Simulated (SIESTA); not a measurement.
SIESTA 5.4.2, DFT, PBE, numerical atomic orbitals DZP, PseudoDojo PBE standard norm-conserving (rewritten from UPF to PSML): CsCaH3, supercell, atoms displaced (from the phase in space group 221, mp-644203) (H6Ca2Cs2), 10 atoms. Basis and mesh were picked for this test and aren't claimed converged.

- cell = 4.62, 9.24, 4.62 Å; 90, 90, 90°
- distance to the nearest atom = 2.24 to 3.20 Å
- task = scf
- k mesh = 4×2×4
- PAO.BasisSize = DZP
- PAO.EnergyShift = 0.01 Ry
- MeshCutoff = 300 Ry
- ElectronicTemperature = 300 K
- MaxSCFIterations = 200
- SCF.DM.Tolerance = 0.0001
- Diag.ParallelOverK = true
- SolutionMethod = diagon (default)
- Diag.Algorithm = Divide-and-Conquer (default)
- SCF.H.Tolerance = 0.001 eV (default)
- k-points = 23
- basis orbitals = 66
- electrons = 44
- real-space mesh = 50×100×50

Settings of this run: SCF.Mixer.Method = linear, SCF.Mixer.Weight = 0.25, SCF.Mixer.History = 6, SCF.Mix.First = true, SCF.Mixer.Restart = 0, SCF.Mix = Hamiltonian; 2 ranks.

| iteration | FreeEng (eV) | dDmax | dHmax (eV) |
|---|---|---|---|
| 1 | -3470.148643 | 1.493022 | 4.327444 |
| 2 | -3471.878457 | 0.102080 | 2.581811 |
| 3 | -3472.500142 | 0.073813 | 1.541932 |
| 4 | -3472.726720 | 0.049813 | 0.921870 |
| 5 | -3472.810121 | 0.031548 | 0.551225 |
| 6 | -3472.841071 | 0.019238 | 0.359321 |
| 7 | -3472.852642 | 0.011426 | 0.241888 |
| 8 | -3472.857000 | 0.006637 | 0.163536 |
| 9 | -3472.858654 | 0.003770 | 0.111083 |
| 10 | -3472.859288 | 0.002089 | 0.075673 |
| 11 | -3472.859533 | 0.001118 | 0.051658 |
| 12 | -3472.859630 | 0.000604 | 0.035338 |
| 13 | -3472.859668 | 0.000463 | 0.024248 |
| 14 | -3472.859684 | 0.000374 | 0.016682 |
| 15 | -3472.859690 | 0.000298 | 0.011501 |
| 16 | -3472.859693 | 0.000235 | 0.007946 |
| 17 | -3472.859695 | 0.000184 | 0.005500 |
| 18 | -3472.859695 | 0.000144 | 0.003814 |
| 19 | -3472.859695 | 0.000111 | 0.002649 |
| 20 | -3472.859696 | 0.000086 | 0.001843 |
| 21 | -3472.859696 | 0.000066 | 0.001285 |
| 22 | -3472.859696 | 0.000051 | 0.000897 |

It converged after 22 SCF iterations.

Problem. Which change of one setting makes this cycle converge in far fewer steps?

Solution. Several could match; the one computed here: SCF.Mixer.Method = Broyden (12 SCF iterations), all else kept. With more settings changed, the fewest of all runs of this system: SCF.Mixer.Method = Pulay, SCF.Mix.First = false, SCF.Mixer.Variant = stable (default) (8). The first change moves the result by: energy equal as printed, forces (largest component) 0.0085 meV/Å, pressure under 0.001 GPa. Counts are of single runs.
